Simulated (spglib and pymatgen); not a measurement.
Space group Pnma (No. 62); a = 5.824 Å, b = 7.707 Å, c = 5.296 Å, α = 90.00°, β = 90.00°, γ = 90.00°

```csv
atom,site,symmetry,x,y,z
Sm,4c,.m.,0.0807,0.7500,0.0278
Rh,4b,-1,0.0000,0.0000,0.5000
O,8d,1,0.1935,0.0558,0.8195
O,4c,.m.,0.0406,0.2500,0.3812
```

How many optical modes are there at Γ, of which symmetry, and which show in IR and Raman spectra?

Point group mmm, 20 atoms in the primitive cell, 60 modes. Γ = 7Ag + 5B1g + 7B2g + 5B3g + 8Au + 10B1u + 8B2u + 10B3u. Acoustic: B1u + B2u + B3u. IR active: 9B1u + 7B2u + 9B3u. Raman active: 7Ag + 5B1g + 7B2g + 5B3g. Silent: 8Au. (Labels as in phonopy's character tables, standard setting.)

Coordinates from mp-3317 of the Materials Project (computed, not measured). By spglib and pymatgen, symprec 0.01 Å.
